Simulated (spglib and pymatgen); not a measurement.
## Ca₂(ZnAu₃)₃ in C222

```cif
data_Au18Ca4Zn6
_chemical_formula_sum 'Ca4 Zn6 Au18'
_space_group_name_H-M_alt 'C222'
_space_group_IT_number 21
_space_group_name_Hall 'C 2 2'
_cell_length_a 5.30248
_cell_length_b 9.95216
_cell_length_c 9.88623
_cell_angle_alpha 90.000
_cell_angle_beta 90.000
_cell_angle_gamma 90.000
loop_
_space_group_symop_operation_xyz
  'x, y, z'
  '-x, -y, z'
  'x, -y, -z'
  '-x, y, -z'
  'x+1/2, y+1/2, z'
  '-x+1/2, -y+1/2, z'
  'x+1/2, -y+1/2, -z'
  '-x+1/2, y+1/2, -z'
loop_
_atom_site_label
_atom_site_type_symbol
_atom_site_symmetry_multiplicity
_atom_site_Wyckoff_symbol
_atom_site_fract_x
_atom_site_fract_y
_atom_site_fract_z
_atom_site_occupancy
Ca1 Ca 4 k 0.25000 0.25000 0.75593 1
Zn1 Zn 2 d 0.50000 0.50000 0.50000 1
Zn2 Zn 2 a 0.00000 0.00000 0.00000 1
Zn3 Zn 2 c 0.00000 0.50000 0.50000 1
Au1 Au 4 k 0.25000 0.25000 0.05839 1
Au2 Au 4 k 0.25000 0.25000 0.45582 1
Au3 Au 8 l 0.24754 0.04995 0.25885 1
Au4 Au 2 b 0.00000 0.50000 0.00000 1
```

Decompose the zone-centre vibrations into irreducible representations and say which are IR or Raman active.

Point group 222, 14 atoms in the primitive cell, 42 modes. Γ = 6A + 10B1 + 13B2 + 13B3. Acoustic: B1 + B2 + B3. IR active: 9B1 + 12B2 + 12B3. Raman active: 6A + 9B1 + 12B2 + 12B3. Silent: none. (Labels as in phonopy's character tables, standard setting.)

State what symmetry allows for the dielectric, piezoelectric and elastic tensors.


```
Property                                                                                Value
------------------------  -------------------------------------------------------------------
Point group                                                                               222
Centre of inversion                                                                        no
Chiral (Sohncke) group                                                                    yes
Spontaneous polarisation                                                            forbidden
Dielectric tensor                                       3 independent; non-zero ε11, ε22, ε33
Piezoelectric tensor                                    3 independent; non-zero d14, d25, d36
Elastic tensor            9 independent; non-zero C11, C12, C13, C22, C23, C33, C44, C55, C66
```

(Cartesian frame: a along x, b in the xy plane; Voigt indices.)

Coordinates from mp-1227416 of the Materials Project (computed, not measured). (spglib and pymatgen; tolerance 0.01 Å.)
